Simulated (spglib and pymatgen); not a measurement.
Simulated powder pattern, Cu Kα1, λ = 1.54056 Å (kinematic, ideal powder, no thermal factors, no anomalous dispersion; the 14 strongest lines at most, above 1 %, up to 2θ = 90°):

```tsv
2θ (°)	I/Imax (%)
13.34	100
15.22	96
16.88	34
19.77	37
22.68	43
24.37	26
25.57	26
25.86	61
27.22	38
27.54	25
28.28	78
29.13	37
31.04	55
37.03	34
```

### Question
To which candidate does the pattern belong?
(A) LiFeP2O7, C2 (No. 5), a = 6.6073 Å, b = 8.2224 Å, c = 4.5660 Å, α = γ = 90.00°, β = 103.77°
(B) FeP3H6O9, Cc (No. 9), a = 13.7833 Å, b = 6.4723 Å, c = 9.8807 Å, α = γ = 90.00°, β = 105.86°
(C) CsPH2O4, P2₁/c (No. 14), a = 4.8750 Å, b = 6.2615 Å, c = 15.7058 Å, α = γ = 90.00°, β = 106.62°
(D) CdP2H6O7, P-1 (No. 2), a = 6.8295 Å, b = 7.6752 Å, c = 8.0521 Å, α = 113.61°, β = 110.10°, γ = 95.21°

### Answer
B, FeP3H6O9, Cc (No. 9), a = 13.7833 Å, b = 6.4723 Å, c = 9.8807 Å, α = γ = 90.00°, β = 105.86°

Other candidates: CdP2H6O7, DFT-relaxed, Materials Project mp-24407; CsPH2O4, DFT-relaxed, Materials Project mp-1197651; LiFeP2O7, DFT-relaxed, Materials Project mp-26181.

The structure is the DFT-relaxed one (GGA, GGA+U or r2SCAN) of Materials Project entry mp-746690. (spglib and pymatgen; tolerance 0.01 Å.)
